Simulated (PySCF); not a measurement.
Gas-phase reaction: 4 GeCl3 + 2 F2 ⇌ 3 GeCl4 + GeF4

Computed with PySCF (xtb for GFN2) and rigid-rotor harmonic-oscillator thermochemistry at 1 bar. † marks an energy on the PBE0/def2-TZVP geometry and frequencies; other levels use their own. CCSD(T) freezes the core. 6-31G* has spherical d functions here. Open shells (unrestricted): GeCl3 (multiplicity 2); the rest are closed-shell singlets. GFN2 has no spin-polarisation term. B3LYP is the form with VWN-RPA correlation. Ge: all electrons, no relativistic terms. GeCl3: computed as isolated molecules; such fragments, hydroxides, amides, oligomers or adducts are transient or little studied in the gas. CCSD(T) isn't extrapolated to the basis-set limit. The harmonic model lacks anharmonicity and excited electronic states, which grow with temperature; levels with a mode under 35 cm⁻¹ are left out.

ΔH° and ΔS° at 298 K: B3LYP/6-31G* -1549 kJ, -404 J/K; BLYP/def2-TZVP† -1502 kJ, -398 J/K; CCSD(T)/def2-SVP† -1735 kJ, -398 J/K; GFN2-xTB -1210 kJ, -383 J/K; M06-2X/def2-TZVP† -1778 kJ, -398 J/K; r2SCAN/def2-TZVP† -1670 kJ, -398 J/K.

Q: With the heat capacities included, give log10 K (1 bar) at 500, 600, 800, 1000, 2500 K from B3LYP/6-31G*, BLYP/def2-TZVP†, CCSD(T)/def2-SVP†, GFN2-xTB, M06-2X/def2-TZVP†, r2SCAN/def2-TZVP†.

A: 
```
T (K)  B3LYP/6-31G*  BLYP/def2-TZVP†  CCSD(T)/def2-SVP†  GFN2-xTB  M06-2X/def2-TZVP†  r2SCAN/def2-TZVP†
-----  ------------  ---------------  -----------------  --------  -----------------  -----------------
500           140.8            136.2              160.5     106.4              165.0              153.7
600           113.9            110.1              130.4      85.5              134.1              124.7
800            80.3             77.6               92.8      59.3               95.6               88.5
1000           60.3             58.1               70.3      43.7               72.5               66.9
2500           12.5             11.9               16.7       6.6               17.6               15.4
```
